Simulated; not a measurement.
CH5BGe, SMILES `[BH2][Ge][CH3]` (lower singlet) (charge 0, multiplicity 1). This singlet lies 0.37 eV below the relaxed triplet at the level frozen-core CCSD(T)/cc-pVTZ // B3LYP-D3(BJ)/def2-TZVP.

These are r2SCAN0/cc-pVTZ // B3LYP-D3(BJ)/def2-TZVP values and carry that method's errors.

Input for the program:
```yaml
crystal:
  periodic: [false, false, false]
  atoms:
    - { symbol: B, position_ang: [1.652228, 0.378219, -0.214725] }
    - { symbol: Ge, position_ang: [0.416984, -0.365264, 1.234335] }
    - { symbol: C, position_ang: [-1.32797, -0.311917, 0.213923] }
    - { symbol: H, position_ang: [2.265481, -0.344591, -0.946034] }
    - { symbol: H, position_ang: [1.928146, 1.542225, -0.263755] }
    - { symbol: H, position_ang: [-1.539405, 0.707165, -0.116302] }
    - { symbol: H, position_ang: [-2.143906, -0.669386, 0.837913] }
    - { symbol: H, position_ang: [-1.251559, -0.93645, -0.678897] }
basis:
  gaussian: { orbitals: cc-pVTZ }
hamiltonian:
  xc: r2scan0
```

Output:

```
Functional definition: r2SCAN0
1099 factors; their error is unknown
mean field evaluation 1: about -58304.4788 eV, gradient 4.8e1 eV
mean field evaluation 2: about -58301.9196 eV, gradient 5.5e1 eV
mean field evaluation 4: about -58310.2758 eV, gradient 2.2e0 eV
mean field evaluation 8: about -58310.2972 eV, gradient 4.8e-2 eV
mean field evaluation 16: about -58310.4948 eV, gradient 2.5e-5 eV
mean field -58310.49475059 eV, -2142.8711578112 hartree, gradient 2.6e-5 eV, S^2 0.000000; 0 other end points of the search recorded, 0 dependent functions left out
reference -58310.49475979 eV, -2142.8711581495 hartree; 24, 24 occupied and 149, 149 virtual orbitals, 1099 factors
Total energy: -58310.49475979 eV, -2142.8711581495 hartree
```
